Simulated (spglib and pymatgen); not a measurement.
Simulated powder pattern, Fe Kα, λ = 1.93735 Å (kinematic, ideal powder, no thermal factors, no anomalous dispersion; the 14 strongest lines at most, above 1 %, up to 2θ = 90°):

| 2θ (°) | I/Imax (%) |
|---|---|
| 19.92 | 28 |
| 29.64 | 78 |
| 30.57 | 100 |
| 31.41 | 25 |
| 33.33 | 62 |
| 34.55 | 48 |
| 34.94 | 49 |
| 39.84 | 61 |
| 42.98 | 55 |
| 46.12 | 28 |
| 53.57 | 48 |
| 56.27 | 35 |
| 58.77 | 41 |
| 59.09 | 26 |

Q: To which candidate does the pattern belong?
A) Pr4(TmS2)11, C2/m (No. 12), a = 38.9438 Å, b = 3.9283 Å, c = 11.3019 Å, α = γ = 90.00°, β = 91.46°
B) Pr4(ErS2)11, C2/m (No. 12), a = 39.1762 Å, b = 3.9482 Å, c = 11.3629 Å, α = γ = 90.00°, β = 91.42°
C) PrErS3, P2₁/m (No. 11), a = 11.0433 Å, b = 3.9670 Å, c = 21.5371 Å, α = γ = 90.00°, β = 101.42°
D) Pr2ZrS5, Pnma (No. 62), a = 11.6807 Å, b = 8.0729 Å, c = 7.4185 Å, α = β = γ = 90.00°

A: B, Pr4(ErS2)11, C2/m (No. 12), a = 39.1762 Å, b = 3.9482 Å, c = 11.3629 Å, α = γ = 90.00°, β = 91.42°

Other candidates: Pr2ZrS5, DFT-relaxed, Materials Project mp-1202195; Pr4(TmS2)11, DFT-relaxed, Materials Project mp-1203583; PrErS3, DFT-relaxed, Materials Project mp-1199144.

Coordinates from mp-1196484 of the Materials Project (computed, not measured). Worked out with spglib and pymatgen to 0.01 Å.
